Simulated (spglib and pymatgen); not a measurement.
## NdRhO₃ in Pnma

Space group Pnma (No. 62); a = 5.8318 Å, b = 7.7936 Å, c = 5.3617 Å, α = β = γ = 90.00°

| atom | site | symmetry | x | y | z |
|---|---|---|---|---|---|
| Nd | 4c | .m. | 0.0763 | 0.7500 | 0.0246 |
| Rh | 4b | -1 | 0.0000 | 0.0000 | 0.5000 |
| O | 8d | 1 | 0.1959 | 0.0525 | 0.8153 |
| O | 4c | .m. | 0.0337 | 0.2500 | 0.3908 |

**Question.** How many optical modes are there at Γ, of which symmetry, and which show in IR and Raman spectra?

**Answer.** Point group mmm, 20 atoms in the primitive cell, 60 modes. Γ = 7Ag + 5B1g + 7B2g + 5B3g + 8Au + 10B1u + 8B2u + 10B3u. Acoustic: B1u + B2u + B3u. IR active: 9B1u + 7B2u + 9B3u. Raman active: 7Ag + 5B1g + 7B2g + 5B3g. Silent: 8Au. (Labels as in phonopy's character tables, standard setting.)

**Question.** State what symmetry allows for the dielectric, piezoelectric and elastic tensors.

**Answer.** 
```
Item                                                                                    Value
------------------------  -------------------------------------------------------------------
Point group                                                                               mmm
Centre of inversion                                                                       yes
Chiral (Sohncke) group                                                                     no
Spontaneous polarisation                                                            forbidden
Dielectric tensor                                       3 independent; non-zero ε11, ε22, ε33
Piezoelectric tensor                                                                 all zero
Elastic tensor            9 independent; non-zero C11, C12, C13, C22, C23, C33, C44, C55, C66
```

(Cartesian frame: a along x, b in the xy plane; Voigt indices.)

Coordinates from mp-4582 of the Materials Project (computed, not measured). Worked out with spglib and pymatgen to 0.01 Å.
